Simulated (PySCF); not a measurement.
C3H2F3, SMILES [CH]=CC(F)(F)F (connectivity only; charge and spin as stated), charge +1, multiplicity 1.

Geometry: PBE-D3(BJ)/def2-SVP. The spin state was assumed, not searched. The isomer is the one that the SMILES or the coordinates give; other isomers of the formula were not compared.

The numbers are results of PySCF 2.14.0 with PBE-D3(BJ)/def2-SVP, not measurements.

Frequencies are harmonic and unscaled.

Question: List the normal modes with their intensities. (Estimate from the structure and the level; the computed values follow.)

Answer: 
| mode | ν (cm⁻¹) | IR (km/mol) | moving atoms (share of kinetic energy) |
|---|---|---|---|
| 1 | 76 | 1.6 | C 44 %, F 29 %, H 27 % |
| 2 | 160 | 25.4 | C 53 %, H 26 %, F 21 % |
| 3 | 312 | 35.3 | F 65 %, C 27 %, H 8 % |
| 4 | 332 | 3.5 | F 55 %, H 24 %, C 21 % |
| 5 | 464 | 57.5 | C 73 %, F 20 % |
| 6 | 532 | 0.0 | F 82 %, C 9 %, H 8 % |
| 7 | 541 | 14.1 | F 86 %, C 10 % |
| 8 | 663 | 32.1 | H 68 %, C 31 % |
| 9 | 704 | 60.9 | H 59 %, C 32 %, F 9 % |
| 10 | 736 | 273.2 | F 52 %, C 40 %, H 8 % |
| 11 | 847 | 74.1 | H 67 %, F 24 %, C 10 % |
| 12 | 983 | 136.4 | H 54 %, C 36 %, F 9 % |
| 13 | 1028 | 205.5 | C 44 %, F 36 %, H 20 % |
| 14 | 1288 | 296.8 | C 74 %, F 26 % |
| 15 | 1303 | 276.7 | C 74 %, F 23 % |
| 16 | 1797 | 99.8 | C 88 %, H 12 % |
| 17 | 3035 | 251.3 | H 91 %, C 9 % |
| 18 | 3250 | 147.8 | H 86 %, C 14 % |
